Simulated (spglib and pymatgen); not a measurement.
**Re₂Mo₃C in P4₁32**

Space group P4₁32 (No. 213); a = b = c = 6.948 Å, α = β = γ = 90.00°

```csv
atom,site,symmetry,x,y,z
Re,8c,.3.,0.0666,0.0666,0.0666
Mo,12d,..2,0.1250,0.2050,0.4550
C,4a,.32,0.3750,0.3750,0.3750
```

List all atoms of the conventional cell.

24 atoms, in fractional coordinates:

```tsv
atom	x	y	z
Re	0.0666	0.0666	0.0666
Re	0.1834	0.8166	0.3166
Re	0.3166	0.1834	0.8166
Re	0.4334	0.9334	0.5666
Re	0.5666	0.4334	0.9334
Re	0.6834	0.6834	0.6834
Re	0.8166	0.3166	0.1834
Re	0.9334	0.5666	0.4334
Mo	0.0450	0.8750	0.7050
Mo	0.1250	0.2050	0.4550
Mo	0.2050	0.4550	0.1250
Mo	0.2950	0.5450	0.6250
Mo	0.3750	0.7950	0.9550
Mo	0.4550	0.1250	0.2050
Mo	0.5450	0.6250	0.2950
Mo	0.6250	0.2950	0.5450
Mo	0.7050	0.0450	0.8750
Mo	0.7950	0.9550	0.3750
Mo	0.8750	0.7050	0.0450
Mo	0.9550	0.3750	0.7950
C	0.1250	0.6250	0.8750
C	0.3750	0.3750	0.3750
C	0.6250	0.8750	0.1250
C	0.8750	0.1250	0.6250
```

Structure: Materials Project mp-1190846, relaxed with DFT. Worked out with spglib and pymatgen to 0.01 Å.
